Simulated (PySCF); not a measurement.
Gas-phase reaction: 2 SnHCl + 3 Cl2 → 2 SnCl4 + 2 H

Energies from PySCF, thermal terms from the rigid-rotor harmonic-oscillator model, ideal gas at 1 bar. † marks an energy on the PBE0/def2-TZVP geometry and frequencies. CCSD(T) freezes the core. Open shells (unrestricted): H (multiplicity 2); the rest are closed-shell singlets. Sn: scalar-relativistic def2 core potential, no spin-orbit coupling. SnHCl: computed as isolated molecules; such fragments, hydroxides, amides, oligomers or adducts are transient or little studied in the gas. CCSD(T) isn't extrapolated to the basis-set limit; its ΔH°(298 K) is -660.7 kJ in def2-SVP and -605.2 kJ in def2-TZVPP. The harmonic model lacks anharmonicity and excited electronic states, which grow with temperature; levels with a mode under 35 cm⁻¹ are left out. Soft modes under 120 cm⁻¹ make the harmonic entropy rough for SnCl4.

ΔH° and ΔS° at 298 K: CCSD(T)/def2-SVP† -661 kJ, -251 J/K; CCSD(T)/def2-TZVPP† -605 kJ, -251 J/K; HF/def2-TZVP† -729 kJ, -251 J/K.

Q: With the heat capacities included, give log10 K (1 bar) at 500, 600, 1000, 1400, 1800 K from CCSD(T)/def2-SVP†, CCSD(T)/def2-TZVPP†, HF/def2-TZVP†.

A: 
| T (K) | CCSD(T)/def2-SVP† | CCSD(T)/def2-TZVPP† | HF/def2-TZVP† |
|---|---|---|---|
| 500 | 56.2 | 50.4 | 63.4 |
| 600 | 44.9 | 40.1 | 50.9 |
| 1000 | 22.6 | 19.7 | 26.2 |
| 1400 | 13.3 | 11.2 | 15.9 |
| 1800 | 8.2 | 6.6 | 10.2 |
